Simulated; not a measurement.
Final geometry of a nanostructure in its periodic cell:

```yaml
crystal:
  lattice:
    - [4.20000, 0.00000, 0.00000]
    - [0.00000, 4.20000, 0.00000]
    - [0.00000, 0.00000, 18.20000]
  atoms:
    - { symbol: Na, position: [0.00000, 0.00000, 0.38462] }
    - { symbol: Na, position: [0.50000, 0.50000, 0.50000] }
    - { symbol: Na, position: [0.00000, 0.00000, 0.61538] }
```

k-points: Γ-centred 11×11×1 mesh; occupations: Fermi-Dirac, 0.050 eV; spin polarisation not allowed. No spin-orbit coupling.

 The relaxation kept the symmetry of its start, so a lower minimum of less symmetry isn't excluded. The in-plane lattice is held at the bulk value. The smallest surface cell admits no reconstruction.

Question: Is it metallic, and what work function does PBE give?

Answer: 
- electronic character = metallic (bands cross the Fermi level)
- work function = 2.63 eV
